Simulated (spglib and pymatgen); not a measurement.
```cif
data_Ba4Cu2O14Si4
_chemical_formula_sum 'Ba4 Si4 Cu2 O14'
_space_group_name_H-M_alt 'P-421m'
_space_group_IT_number 113
_space_group_name_Hall 'P -4 2ab'
_cell_length_a 8.41732
_cell_length_b 8.41732
_cell_length_c 5.35818
_cell_angle_alpha 90.000
_cell_angle_beta 90.000
_cell_angle_gamma 90.000
loop_
_atom_site_label
_atom_site_type_symbol
_atom_site_symmetry_multiplicity
_atom_site_Wyckoff_symbol
_atom_site_fract_x
_atom_site_fract_y
_atom_site_fract_z
_atom_site_occupancy
Ba1 Ba 4 e 0.16722 0.33278 0.49084 1
Si1 Si 4 e 0.36595 0.13405 0.02448 1
Cu1 Cu 2 a 0.00000 0.00000 0.00000 1
O1 O 8 f 0.19779 0.07885 0.15624 1
O2 O 4 e 0.13396 0.63396 0.27732 1
O3 O 2 c 0.50000 0.00000 0.13035 1
```

How many optical modes are there at Γ, of which symmetry, and which show in IR and Raman spectra?

Point group -42m, 24 atoms in the primitive cell, 72 modes. Γ = 10A1 + 6A2 + 7B1 + 11B2 + 19E. Acoustic: B2 + E. IR active: 10B2 + 18E. Raman active: 10A1 + 7B1 + 10B2 + 18E. Silent: 6A2. (Labels as in phonopy's character tables, standard setting.)

Structure: Materials Project mp-11613, relaxed with DFT. By spglib and pymatgen, symprec 0.01 Å.
